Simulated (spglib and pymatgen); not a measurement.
Space group Pnma (No. 62); a = 7.1741 Å, b = 4.3725 Å, c = 7.2600 Å, α = 90.00°, β = 90.00°, γ = 90.00°

| atom | site | symmetry | x | y | z |
|---|---|---|---|---|---|
| Ca | 4c | .m. | 0.0057 | 0.7500 | 0.3110 |
| Si | 4c | .m. | 0.3261 | 0.2500 | 0.4181 |
| Pt | 4c | .m. | 0.1907 | 0.2500 | 0.0970 |

All Si atoms are moved by 0.15 Å along [110], the rest is kept.

Q: Give the symmetry of the changed crystal and its independent sites.

A: Monoclinic, point group m (order 2, from 8), Pearson symbol mP12. (No energy is implied.) Sites in one of the equivalent settings:

Space group Pc (No. 7); a = 4.373 Å, b = 7.260 Å, c = 7.174 Å, α = β = γ = 90.00°

```
atom  site  symmetry       x       y       z
----  ----  --------  ------  ------  ------
Ca      2a         1  0.2500  0.0610  0.9943
Ca      2a         1  0.7500  0.4390  0.0057
Si      2a         1  0.7321  0.1681  0.6560
Si      2a         1  0.2321  0.3319  0.3082
Pt      2a         1  0.7500  0.1530  0.3093
Pt      2a         1  0.2500  0.6530  0.1907
```

Structure: Materials Project mp-8983, relaxed with DFT. Analysis: spglib and pymatgen, 0.01 Å.
